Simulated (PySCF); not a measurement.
Gas-phase reaction: 2 GaF₃ + 3 H₂ = 2 GaH₃ + 6 F

Computed with PySCF and rigid-rotor harmonic-oscillator thermochemistry at 1 bar. † marks an energy on the PBE0/def2-TZVP geometry and frequencies; other levels use their own. MP2 and CCSD(T) freeze the core. Open shells (unrestricted): F (multiplicity 2, electronic degeneracy 6); the rest are closed-shell singlets. Spin-orbit splitting is ignored; it lowers the true energy and changes the entropy of F. Ga: all electrons, no relativistic terms. GaH₃: computed as isolated molecules; such fragments, hydroxides, amides, oligomers or adducts are transient or little studied in the gas. MP2 isn't extrapolated to the basis-set limit; its ΔH°(298 K) is 2550.1 kJ in def2-SVP and 2669.0 kJ in def2-TZVPP. CCSD(T) isn't extrapolated to the basis-set limit; its ΔH°(298 K) is 2366.1 kJ in def2-SVP and 2470.4 kJ in def2-TZVPP. The harmonic model lacks anharmonicity and excited electronic states, which grow with temperature; levels with a mode under 35 cm⁻¹ are left out.

```
level                ΔE electronic, kJ  ΔH°(298 K), kJ  ΔS°(298 K), J/K  ΔG°(1000 K), kJ
-------------------  -----------------  --------------  ---------------  ---------------
CCSD(T)/def2-TZVPP†               2483            2470              423             2050
MP2/def2-SVP†                     2562            2550              423             2130
PBE/def2-SVP                      2606            2593              420             2176
PBE/def2-TZVP†                    2593            2580              423             2160
PBE0/def2-TZVP                    2440            2428              423             2007
r2SCAN/def2-TZVP†                 2523            2511              423             2090
ωB97X-V/def2-TZVP†                2497            2485              423             2065
```
ΔH° is lowest at PBE0/def2-TZVP and highest at PBE/def2-SVP. No reference value is set beside these.
